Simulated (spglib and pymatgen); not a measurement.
Total pair distribution g(r) of the ideal crystal, all pairs weighted alike, broadened by a Gaussian of σ = 0.08 Å:

| r (Å) | g(r) |
|---|---|
| 1.0 | 0.00 |
| 1.1 | 0.01 |
| 1.2 | 0.14 |
| 1.3 | 0.63 |
| 1.4 | 0.59 |
| 1.5 | 0.12 |
| 1.6 | 0.09 |
| 1.7 | 0.65 |
| 1.8 | 1.65 |
| 1.9 | 2.33 |
| 2.0 | 1.25 |
| 2.1 | 0.17 |
| 2.2 | 0.01 |
| 2.3 | 0.00 |
| 2.4 | 0.00 |
| 2.5 | 0.00 |
| 2.6 | 0.00 |
| 2.7 | 0.14 |
| 2.8 | 1.14 |
| 2.9 | 2.80 |
| 3.0 | 2.48 |
| 3.1 | 1.32 |
| 3.2 | 1.11 |
| 3.3 | 1.47 |
| 3.4 | 1.70 |
| 3.5 | 1.13 |
| 3.6 | 0.82 |
| 3.7 | 0.91 |
| 3.8 | 1.09 |
| 3.9 | 0.84 |
| 4.0 | 0.58 |
| 4.1 | 0.68 |
| 4.2 | 0.76 |
| 4.3 | 1.06 |
| 4.4 | 1.44 |
| 4.5 | 1.02 |
| 4.6 | 0.55 |
| 4.7 | 0.63 |
| 4.8 | 0.79 |
| 4.9 | 0.74 |
| 5.0 | 0.72 |
| 5.1 | 1.01 |
| 5.2 | 1.12 |
| 5.3 | 1.22 |
| 5.4 | 1.21 |
| 5.5 | 1.13 |
| 5.6 | 1.34 |
| 5.7 | 1.38 |
| 5.8 | 1.03 |
| 5.9 | 0.86 |
| 6.0 | 1.14 |

**Question.** To which candidate does the pair distribution belong?
A. Ba3WO6, P1 (No. 1), a = 6.1635 Å, b = 6.6226 Å, c = 8.9510 Å, α = 87.45°, β = 89.93°, γ = 89.87°
B. Ba3W2O9, R-3c, hexagonal axes (No. 167), a = b = 10.2065 Å, c = 14.0142 Å, α = β = 90.00°, γ = 120.00°
C. Ba2VN3, Cmce (No. 64), a = 5.9109 Å, b = 11.6685 Å, c = 13.0576 Å, α = β = γ = 90.00°
D. BaWN3, P2₁/c (No. 14), a = 7.6449 Å, b = 5.7573 Å, c = 10.2779 Å, α = γ = 90.00°, β = 131.24°

**Answer.** D, BaWN3, P2₁/c (No. 14), a = 7.6449 Å, b = 5.7573 Å, c = 10.2779 Å, α = γ = 90.00°, β = 131.24°

Other candidates: Ba2VN3, DFT-relaxed, Materials Project mp-17696; Ba3W2O9, DFT-relaxed, Materials Project mp-18867; Ba3WO6, DFT-relaxed, Materials Project mp-1228775.

Structure: Materials Project mp-989622, relaxed with DFT. By spglib and pymatgen, symprec 0.01 Å.
